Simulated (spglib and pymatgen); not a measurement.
Space group P-62m (No. 189); a = 6.847 Å, b = 6.847 Å, c = 3.895 Å, α = 90.00°, β = 90.00°, γ = 120.00°

| atom | site | symmetry | x | y | z |
|---|---|---|---|---|---|
| Sc | 3g | m2m | 0.4092 | 0.4092 | 0.5000 |
| Mn | 3f | m2m | 0.0000 | 0.2501 | 0.0000 |
| Ge | 2c | -6.. | 0.3333 | 0.6667 | 0.0000 |
| Ge | 1b | -62m | 0.0000 | 0.0000 | 0.5000 |

### Question
Do the factor-group analysis of the Γ-point phonons.

### Answer
Point group -6m2, 9 atoms in the primitive cell, 27 modes. Γ = 2A1' + 2A2' + 7E' + A1'' + 4A2'' + 2E''. Acoustic: E' + A2''. IR active: 6E' + 3A2''. Raman active: 2A1' + 6E' + 2E''. Silent: 2A2' + A1''. (Labels as in phonopy's character tables, standard setting.)

Structure: Materials Project mp-1079729, relaxed with DFT. Worked out with spglib and pymatgen to 0.01 Å.
